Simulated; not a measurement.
# Ba3PN (model cell, started as antiperovskite): a soft mode frozen in, part 3 of 3

Aim: this structure of Ba3PN (model cell, started as antiperovskite) is to be tested for unstable modes, and one is followed downhill.

DFT PBEsol, scalar-relativistic, plane waves, PAW; PAW set soft_1.

So far. Step 5 (Energy along the mode, all amplitudes (two of the runs …): The lowest of the steps tried is at 0.14 Å, 1.10 meV/atom below the parent; the bottom of the well need not coincide with a step. Step 7 (The new phase in its own primitive cell): The largest force component left is 0.18 meV/Å and the pressure is 0.000 GPa, within the tolerances set. The cell now holds 29.52 Å³/atom. The relaxed cell has a, b, c = 10.717, 5.007, 5.501 Å (conventional setting).

The structure was built from a prototype and need not be the compound's stable phase.

**8. Modes of the new phase, k-mesh 4×8×8**

A relaxed structure may still be a saddle point, so its zone-centre modes are computed. No field response is asked, since the mesh shows no gap.

Input file input.yaml:

```yaml
crystal:
  lattice:
    - [10.717242077, 0.0, 0.0]
    - [0.0, 5.0068020255, 0.0]
    - [0.0, 0.0, 5.5009079354]
  atoms:
    - { symbol: P, position: [0.0, 0.0, 0.0] }
    - { symbol: P, position: [0.5, 0.0, 0.0] }
    - { symbol: "N", position: [0.75, 0.5, 0.4963091977] }
    - { symbol: "N", position: [0.25, 0.5, 0.5036908023] }
    - { symbol: Ba, position: [0.5, 0.5, 0.5] }
    - { symbol: Ba, position: [0.0, 0.5, 0.5] }
    - { symbol: Ba, position: [0.75, 0.0, 0.3758789227] }
    - { symbol: Ba, position: [0.25, 0.0, 0.6241210773] }
    - { symbol: Ba, position: [0.75, 0.5, 0.9495086246] }
    - { symbol: Ba, position: [0.25, 0.5, 0.0504913754] }
kpoints:
  mp_grid: { grid: [4, 8, 8] }
hamiltonian:
  xc: pbesol
  pseudopotentials: { kind: paw, paw: { folder: soft_1 }, xc_functional: pbe }
scf:
  occupations: { method: methfessel_paxton, width: 0.2 }
output:
  eigenvalues: true
phonons:
  method: dfpt
```

The run is started by

```
$ dft run input.yaml --threads 4 --pin off --max-ram 16384MiB --backend cpu --events-out ev --progress --plain --runs-dir out
```

Numbers of over 12 decimals in the logs are rounded to 6 here.

Log:

```text
zone centre: on kpoints.mp_grid the ground state, and the responses unless they are solved on pairs of k-points, stand on 90 of the mesh's 256 k-points, reduced under 2 symmetry operations, with k and −k counted as one. Each operation leaves every solved displacement unchanged or reverses it
[...]
Crystal: 10 atoms, lattice volume = 295.174 Å³
Basis set: ecut = 420 eV, 5757 PW (Γ), exchange–correlation on 144×72×80 points (8 copies of the dense FFT grid, shifted against one another)
Bands: 50, of which v1, the nominal top of the filled ones, is band 40 counted from 1 (39 counted from 0)
Symmetry: 8 space group operations
k-points: 90 of 256 (irreducible under 2 space group operations, time reversal used)
[...]
SCF iter   1: F=—  HF=-37421.562624 eV  |F-HF|=—  |Δ(HF+E_count)|=         —  Δρ=2.37e-2  dr2=3.45e0  ethr=3.10e-3  ⟨swp⟩=12.6  Hψ=27316  notcnv=0
[...]
SCF iter  11: F=-37420.731273 eV  HF=-37420.731273 eV  |F-HF|=7.28e-12  |Δ(HF+E_count)|=  5.82e-11  S|Δr|=    0.00e0  Δρ=3.86e-8  dr2=7.35e-12  ethr=1.00e-12  ⟨swp⟩=16.7  Hψ=29527  notcnv=0
SCF 1 converged in 11 iterations: F = -37420.731273 eV  dr2 = 7.35e-12
[...]
DFPT response loops at Γ: preconditioner auto → Kerker (q_TF=auto, 2.195 Å⁻¹) (partly filled bands, converged f_vac=0.000); β = 1.00, the filter's whole step (`scf.mixing.beta` (0.50) is not read by the response loops under this deck's `scf.mixing.preconditioner`; to damp them name `kerker` or `kerker_dos`, under which they read `scf.mixing.beta`, and type it under 1.00, their step now; both keys bind the ground state too); Broyden in place of MSR1
SCF converged after 11 iterations
[...]
Free energy (F): -37420.731273 eV
[...]
Internal energy: -37420.738636 eV  (E = F + TS)
E sigma→0 (E₀):  -37420.733114 eV
Entropy (-TS):   0.007363 eV (0.736 meV/atom)
Fermi energy:    8.739167 eV
[...]
--- Band table (eV; the first three rows and the last of 90) ---
  k-point 0: bands = [... 36 lower, 8.0368, 8.3067, 8.4058, 8.7418, 8.9027, 9.0514, 9.0639, 9.3982, ... 6 higher]
  k-point 1: bands = [... 36 lower, 7.8573, 8.1036, 8.2626, 8.6768, 9.0730, 9.2554, 9.3711, 9.4627, ... 6 higher]
  k-point 2: bands = [... 36 lower, 7.6342, 7.9465, 8.2120, 8.5875, 9.3894, 9.6357, 9.7263, 9.9842, ... 6 higher]
  k-point 89: bands = [... 36 lower, 7.4543, 7.4543, 7.5428, 7.5428, 10.6841, 10.6841, 10.7642, 10.7642, ... 6 higher]
--- Phonons (Γ-DFPT): 15 representative perturbations + reference, on 90 of 256 k-points (Σ response iterations 48) ---
  k mesh reduced under 2 symmetry operations, with k and −k counted as one. Each operation leaves every solved displacement unchanged or reverses it
  ASR residual: 3.290e-5 → 0.000e0 eV/Å²; symmetrization residual: 5.101e-6 eV/Å²
  ASR residual per site (eV/Å²): 1.98e-5 1.98e-5 2.52e-5 2.52e-5 3.29e-5 3.29e-5 1.44e-5 1.44e-5 1.09e-5 1.09e-5
  Γ frequencies (cm⁻¹): -119.58 -59.64 -50.56 -40.58 0.00 0.00 0.00 19.08 25.47 43.47 47.59 47.73 54.80 66.94 74.97 84.98 86.64 103.86 109.29 112.20 121.47 125.07 133.29 134.81 184.87 191.39 237.30 253.62 294.21 359.08
  non-analytic LO–TO correction: not included (Born effective charges unavailable; polar crystals: no LO–TO splitting at Γ)
```

It took 11 min on 4 threads of Arm Neoverse V2, shared host; peak memory 4.9 GiB.

This step gave:

```yaml
sum_rule_residual_before_enforcement: 3.29e-5 eV/Å²
point_group: mmm
highest_optical_mode_at_the_zone_centre_no_lo_to_term: 359.1 cm⁻¹
lowest_optical_zone_centre_mode: -119.6 cm⁻¹
```

Patterns of degenerate modes are one choice out of their space. Modes at Γ, with each element's share of the kinetic energy (negative means imaginary):

```tsv
mode	frequency (cm⁻¹)	symmetry	P %	N %	Ba %
1	-119.6	B3u	14	75	11
2	-59.6	B2u	3	10	87
3	-50.6	B1u	14	5	81
4	-40.6	B3u	10	0	90
5	0.0	acoustic	7	3	90
6	0.0	acoustic	7	3	90
7	0.0	acoustic	7	3	90
8	19.1	Au	2	0	98
9	25.5	B3g	0	2	98
10	43.5	B2g	0	0	100
11	47.6	B3u	3	1	96
12	47.7	Ag	0	3	97
13	54.8	B2u	76	0	24
14	66.9	B3u	73	20	7
15	75.0	B1u	69	0	31
16	85.0	B2g	0	1	99
17	86.6	Au	98	0	2
18	103.9	B2u	14	17	69
19	109.3	B3g	0	5	95
20	112.2	B1u	13	0	87
21	121.5	B3u	6	1	93
22	125.1	Ag	0	0	100
23	133.3	B3u	87	0	13
24	134.8	B1u	13	1	86
25	184.9	B2u	0	69	31
26	191.4	B1u	82	0	18
27	237.3	B3g	0	93	7
28	253.6	B1u	1	91	7
29	294.2	Ag	0	97	3
30	359.1	B2g	0	99	1
```

Displacements in mode 1 (-119.6 cm⁻¹), the largest set to 1:
```
P1   0.18  0.00  0.23
P2   0.18  0.00 -0.23
N3   1.00  0.00  0.00
N4   1.00  0.00  0.00
Ba5  0.00  0.00  0.02
Ba6  0.00  0.00 -0.02
Ba7 -0.03  0.00  0.00
Ba8 -0.03  0.00  0.00
Ba9 -0.12  0.00  0.00
Ba10-0.12  0.00  0.00
```

Displacements in mode 14 (66.9 cm⁻¹), the largest set to 1:
```
P1  -0.87  0.00 -0.94
P2  -0.87  0.00  0.94
N3   1.00  0.00  0.00
N4   1.00  0.00  0.00
Ba5 -0.03  0.00  0.05
Ba6 -0.03  0.00 -0.05
Ba7 -0.05  0.00  0.00
Ba8 -0.05  0.00  0.00
Ba9  0.18  0.00  0.00
Ba10 0.18  0.00  0.00
```

Before it was imposed, the acoustic sum rule was missed by 3.3e-5 eV/Å². Small misses are needed for a sound result but don't prove that mesh and cutoff are converged. The lowest optical mode is imaginary, 119.6i cm⁻¹, so the energy falls along it.

**9. The phases reached**

The phases reached along the modes that were followed are set side by side.

Energies are those of the first relaxation, on the mesh of the frozen mode; space group, volume and gap are those of the last relaxation. Phases, by row:

```tsv
mode frozen in	space group	energy from parent (meV/atom)	volume (Å³/atom)	gap on mesh (eV)	lowest zone-centre optical mode (cm⁻¹)	largest shift (Å)
parent	Pm-3m	0	29.97	0	–	–
q = (0, 0, 0), 227i cm⁻¹	P4mm	-26.5	30.51	0.664	-45.6	0.43
q = (0, 0, 0), 227i cm⁻¹	R3m	-24.9	29.76	0.936	-41.2	0.28
q = (0, 0, 0), 227i cm⁻¹	Amm2	-26.09	29.76	0.505	-28.1	0.296
q = (0, 0, -0.5), 118i cm⁻¹	Cmcm	-14.77	29.68	0	-167.4	0.464
q = (0, 0, -0.5), 118i cm⁻¹	Pmma	-22.33	29.52	0	-119.6	0.679
q = (0, 0, -0.5), 118i cm⁻¹	Pmma	-22.33	29.52	0	-119.6	0.679
```

**10. Results**

- unstable mode of the parent: q = (0, 0, -0.5), 118i cm⁻¹
- depth at the lowest point sampled: 1.10 meV/atom
- largest atomic shift at that point: 0.14 Å
- space group reached (within 0.01 Å): Pmma
- energy gained over the parent (first relaxation, on the mesh of the frozen mode): 22.3 meV/atom
- volume per atom, phase reached: 29.5 Å³
- lowest optical zone-centre mode, phase reached: -120 cm⁻¹
- highest optical mode at the zone centre (no LO-TO term), phase reached: 359 cm⁻¹

In words: From this start the structure relaxes into Pmma, 22.3 meV/atom below the parent. At the parent's cell the well is 1.104 meV/atom deep on the steps tried, with its lowest point at a shift of 0.14 Å. Relaxing atoms and cell changes the gain by +21.22 meV/atom against the lowest step (energies at zero smearing). Most of the total comes from this relaxation. The frozen pattern makes up only 2 % of the final shifts of the atoms, so other modes or strain give most of the change. The new phase still has an imaginary mode at the zone centre of its cell, so it is a saddle point on the way to a lower structure. Of the 6 patterns followed to their end from this parent, this one ends 4.18 meV/atom above the lowest, P4mm. Each path keeps the symmetry of its pattern, so a lower phase may lie along a pattern not tried. With no gap, or one that is small against the smearing, the frequencies hang on the k mesh and the smearing, most of all near Kohn anomalies. Spin-orbit coupling is left out, which can matter for the heavy elements here. The PAW files were made for PBE and serve the other functionals too. The starting cell was built on a prototype and not taken from a measurement, so the phase need not exist.

[Logs are printed without paths, hosts, clocks, repeated set-up lines and the standing remarks that a program may print on its own settings, such as how far it seeks lower states.]

[Hosts, paths, dates, database ids (printed as entryN), source tags and the programs' standing remarks are cut or masked in the printed files.]
